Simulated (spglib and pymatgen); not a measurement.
An unreduced description of a crystal follows.

```cif
data_Co2Ge2Yb
_chemical_formula_sum 'Co2 Ge2 Yb1'
_space_group_name_H-M_alt 'P 1'
_space_group_IT_number 1
_cell_length_a 3.95213
_cell_length_b 10.26393
_cell_length_c 5.84352
_cell_angle_alpha 28.570
_cell_angle_beta 70.235
_cell_angle_gamma 90.000
loop_
_space_group_symop_operation_xyz
  'x, y, z'
loop_
_atom_site_label
_atom_site_type_symbol
_atom_site_fract_x
_atom_site_fract_y
_atom_site_fract_z
_atom_site_occupancy
Co1 Co 0.40320 0.50060 0.49393 1
Co2 Co 0.40320 0.00060 0.49393 1
Ge1 Ge 0.90320 0.12122 0.49393 1
Ge2 Ge 0.90320 0.37998 0.49393 1
Yb1 Yb 0.90320 0.75060 0.49393 1
```

Problem. Reduce this cell to its standard setting and name the space group.

Solution. Tetragonal, point group 4/mmm, Pearson symbol tI10; the primitive cell holds 5 atoms. Sites, in one of the equivalent choices of origin:

Space group I4/mmm (No. 139); a = 3.9521 Å, b = 3.9521 Å, c = 10.2639 Å, α = 90.00°, β = 90.00°, γ = 90.00°

```tsv
atom	site	symmetry	x	y	z
Yb	2a	4/mmm	0.0000	0.0000	0.0000
Co	4d	-4m2	0.0000	0.5000	0.2500
Ge	4e	4mm	0.0000	0.0000	0.3706
```

Coordinates from mp-568902 of the Materials Project (computed, not measured). Worked out with spglib and pymatgen to 0.01 Å.
